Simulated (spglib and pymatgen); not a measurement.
Tb$_{2}$Co$_{3}$Ni in R-3m

Space group R-3m, hexagonal axes (No. 166); a = b = 4.918 Å, c = 13.267 Å, α = β = 90.00°, γ = 120.00°

```
atom  site  symmetry       x       y       z
----  ----  --------  ------  ------  ------
Tb      6c        3m  0.0000  0.0000  0.1192
Co      9e      .2/m  0.0000  0.5000  0.0000
Ni      3b       -3m  0.0000  0.0000  0.5000
```

The cell is strained by +3 % along [010]; perpendicular directions and fractional coordinates are kept.

Question: What space group results, and how do the sites split?

Answer: Monoclinic, point group 2/m (order 4, from 12), Pearson symbol mS12. (No energy is implied.) Sites in one of the equivalent settings:

Space group C2/m (No. 12); a = 8.519 Å, b = 5.066 Å, c = 5.255 Å, α = γ = 90.00°, β = 122.71°

| atom | site | symmetry | x | y | z |
|---|---|---|---|---|---|
| Tb | 4i | m | 0.1192 | 0.0000 | 0.3575 |
| Co | 2b | 2/m | 0.0000 | 0.5000 | 0.0000 |
| Co | 4e | -1 | 0.2500 | 0.2500 | 0.0000 |
| Ni | 2d | 2/m | 0.0000 | 0.5000 | 0.5000 |

Coordinates from mp-1217693 of the Materials Project (computed, not measured). (spglib and pymatgen; tolerance 0.01 Å.)
